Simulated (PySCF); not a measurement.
SMILES C[Si][SiH3] (PBE0/def2-SVP optimised geometry):

```
9

Si     1.439    -0.802     0.000
C      1.600     0.781     1.054
H      0.835     0.942     1.831
H      1.470     1.607     0.323
H      2.603     0.897     1.492
Si    -0.965    -0.802     0.000
H     -1.600    -1.607    -1.091
H     -1.581     0.568     0.000
H     -1.336    -1.452     1.307
```

Level of theory: PBE0/def2-TZVP (PySCF).

Problem. What are the frontier orbital energies and the dipole moment?

Solution. HOMO-2 -9.61 eV, HOMO-1 -8.16 eV, HOMO -6.14 eV, LUMO -2.85 eV, LUMO+1 0.18 eV; dipole moment 1.23 D.

Meta-Löwdin charges at PBE0/def2-TZVP: Si1 0.25, C2 -0.58, H3 0.13, H4 0.14, H5 0.13, Si6 0.15, H7 -0.07, H8 -0.08, H9 -0.07.
